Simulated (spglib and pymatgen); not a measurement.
Gd$_{2}$CCl structure problem

An unreduced description of a crystal follows.

```yaml
crystal:
  lattice:
    - [-1.84853, -3.20176, 0.00000]
    - [0.00000, 0.00000, 20.57316]
    - [-1.84853, 1.06725, 6.85772]
  atoms:
    - { symbol: C, position: [0.12460, 0.50538, 0.96035] }
    - { symbol: C, position: [0.62460, 0.00538, 0.46035] }
    - { symbol: Cl, position: [0.62460, 0.50538, 0.46035] }
    - { symbol: Cl, position: [0.12460, 0.00538, 0.96035] }
    - { symbol: Gd, position: [0.62460, 0.73486, 0.46035] }
    - { symbol: Gd, position: [0.12460, 0.77590, 0.96035] }
    - { symbol: Gd, position: [0.12460, 0.23486, 0.96035] }
    - { symbol: Gd, position: [0.62460, 0.27590, 0.46035] }
```

Question: Reduce this cell to its standard setting and name the space group.

Answer: Trigonal, point group -3m, Pearson symbol hR4; the primitive cell holds 4 atoms. Sites, in one of the equivalent choices of origin:

Space group R-3m, hexagonal axes (No. 166); a = b = 3.697 Å, c = 20.573 Å, α = β = 90.00°, γ = 120.00°

| atom | site | symmetry | x | y | z |
|---|---|---|---|---|---|
| Gd | 6c | 3m | 0.0000 | 0.0000 | 0.2295 |
| C | 3b | -3m | 0.0000 | 0.0000 | 0.5000 |
| Cl | 3a | -3m | 0.0000 | 0.0000 | 0.0000 |

Coordinates from mp-28638 of the Materials Project (computed, not measured). (spglib and pymatgen; tolerance 0.01 Å.)
